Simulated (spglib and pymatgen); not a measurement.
## Nd₂FeCo₃Si₄ in P-4m2

Space group P-4m2 (No. 115); a = b = 3.9635 Å, c = 9.9769 Å, α = β = γ = 90.00°

```tsv
atom	site	symmetry	x	y	z
Nd	2g	2mm.	0.0000	0.5000	0.2482
Fe	1b	-4m2	0.5000	0.5000	0.0000
Co	1d	-4m2	0.0000	0.0000	0.5000
Co	1a	-4m2	0.0000	0.0000	0.0000
Co	1c	-4m2	0.5000	0.5000	0.5000
Si	2g	2mm.	0.5000	0.0000	0.1135
Si	2g	2mm.	0.5000	0.0000	0.3831
```

### Question
Describe the stacking of atomic layers parallel to (110) and the surface mesh of an ideal cut.

### Answer
Surface mesh 5.605 Å × 9.977 Å, angle 90.0°, area 55.92 Å². The stacking repeats (up to a lateral shift) every 2.803 Å. Layers (atoms within 0.1 Å grouped), per mesh:

```csv
layer,height (Å),atoms,gap to next (Å)
1,0.00,Nd2 Si4,1.40
2,1.40,Co3 Fe,1.40
```

The structure is the DFT-relaxed one (GGA, GGA+U or r2SCAN) of Materials Project entry mp-1220524. Analysis: spglib and pymatgen, 0.01 Å.
